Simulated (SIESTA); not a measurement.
Worked example: relaxation of the atoms of Y (P1, 4 atoms in the cell) in SIESTA.

Computed with SIESTA with GGA PBE, numerical atomic orbitals DZP, PseudoDojo PBE standard norm-conserving potentials (rewritten from UPF to PSML).

The change in words: atoms moved at random; MD.TypeOfRun: default → CG; MD.Steps: default → 40; MD.MaxForceTol: default → 0.03 eV/Ang. Reference geometry:
```xyz
4
Lattice="3.6668 0.0000 0.0000 -1.8334 3.1756 0.0000 0.0000 0.0000 11.7981" Properties=species:S:1:pos:R:3 pbc="T T T"
Y      0.0000     0.0000     0.0000
Y      0.0000     0.0000     5.8991
Y      0.0000     2.1171     2.9495
Y      1.8334     1.0585     8.8486
```

Reference input (self-consistent single point, DFT, GGA PBE, numerical atomic orbitals DZP, PseudoDojo PBE standard norm-conserving potentials (rewritten from UPF to PSML)): XC.functional = GGA; XC.authors = PBE; potentials = PseudoDojo PBE standard; PAO.BasisSize = DZP; PAO.EnergyShift = 0.01 Ry; MeshCutoff = 400 Ry; kgrid.MonkhorstPack = 10 10 3; OccupationFunction = FD; ElectronicTemperature = 100 meV; MaxSCFIterations = 150; SCF.Mixer.Method = Pulay; SCF.Mixer.Weight = 0.25. This run's input differs from it in these lines:

```diff
@@ -17,6 +17,6 @@
 %block AtomicCoordinatesAndAtomicSpecies
-     0.000000000    0.000000000    0.000000000  1
-     0.000000000    0.000000000    5.899055500  1
-    -0.000002167    2.117057059    2.949527750  1
-     1.833426167    1.058526941    8.848583250  1
+    -0.014000032    0.012911925    0.045576103  1
+     0.004321389   -0.045115522    5.864923565  1
+    -0.010406849    2.105418543    2.904871900  1
+     1.853507658    1.102372230    8.881783134  1
 %endblock AtomicCoordinatesAndAtomicSpecies
@@ -42,2 +42,5 @@
 Diag.ParallelOverK           true
+MD.TypeOfRun                 CG
+MD.Steps                     40
+MD.MaxForceTol               0.03 eV/Ang
 WriteForces                  true
```

The program printed (abridged):

```
        iscf     Eharris(eV)        E_KS(eV)     FreeEng(eV)     dDmax    Ef(eV) dHmax(eV)
   scf:    1    -4427.685613    -4437.099834    -4437.328193  1.675722 -4.061756  4.475072
   scf:    2    -4400.802588    -4426.344005    -4426.561402  0.118242 -4.167590 13.571333
   scf:    3    -4437.780582    -4437.776225    -4438.008443  0.107660 -4.182595  1.871484
   scf:    4    -4437.689401    -4437.851032    -4438.086162  0.096098 -4.364299  1.446302
   scf:    5    -4437.994102    -4438.001836    -4438.236927  0.009762 -4.369827  0.106480
   [... 4 lines left out ...]
   scf:   10    -4438.002558    -4438.002560    -4438.237631  0.000323 -4.369085  0.000637
   scf:   11    -4438.002555    -4438.002557    -4438.237631  0.000075 -4.369133  0.000336
   scf:   12    -4438.002550    -4438.002554    -4438.237631  0.000059 -4.369174  0.000321
   scf:   13    -4438.002554    -4438.002554    -4438.237631  0.000006 -4.369174  0.000155
SCF Convergence by DM+H criterion
max |DM_out - DM_in|         :     0.0000058143
max |H_out - H_in|      (eV) :     0.0001548941
SCF cycle converged after 13 iterations

Using DM_out to compute the final energy and forces

siesta: E_KS(eV) =            -4438.0026

siesta: E_KS - E_eggbox =     -4438.0026

siesta: Atomic forces (eV/Ang):
     1    0.017000    0.002087   -0.151337
     2   -0.000089    0.054293    0.071677
     3    0.004887   -0.003229    0.162120
     4   -0.021837   -0.053617   -0.082139
   Tot   -0.000038   -0.000467    0.000320
   Max    0.162120
   Res    0.075109    sqrt( Sum f_i^2 / 3N )
   Max    0.162120    constrained

Stress tensor Voigt[x,y,z,yz,xz,xy] (kbar):       30.25       28.70       29.54       -0.08        0.03        0.43
(Free)E + p*V (eV/cell)    -4440.7667
   [... lines left out ...]
outcell: Cell volume (Ang**3)        :    137.3818
        iscf     Eharris(eV)        E_KS(eV)     FreeEng(eV)     dDmax    Ef(eV) dHmax(eV)
siesta: FreeEng =     -4438.249369
   [... lines left out ...]
siesta:     0.018667    0.000141   -0.000000
siesta:     0.000141    0.018181    0.000006
siesta:    -0.000000    0.000006    0.018858

siesta: Cell volume =        137.381771 Ang**3

siesta: Pressure (static):
siesta:                Solid            Molecule  Units
siesta:          -0.00020224         -0.00020336  Ry/Bohr**3
siesta:          -0.01856880         -0.01867120  eV/Ang**3
siesta:         -29.75049826        -29.91455338  kBar
```

The run converged. 

Summary of the result:
- Free energy E − TS = -4438.2494 eV
- Fermi level (on the code's own zero) = -4.37 eV
- Pressure = -2.98 GPa
- Largest force (vector length) = 0.026 eV/Å
- Relaxation steps = 5

The starting cell was generated: these elements placed on a structure prototype, without a prior relaxation; it need not be a known phase or ordering of this composition. Its lattice was rescaled by a random factor within 2.5 % of one. For this run, on top of that: atoms moved at random. Values carry the incompleteness of an atom-centred basis.

Cost on one core of a shared machine: roughly 6 min.
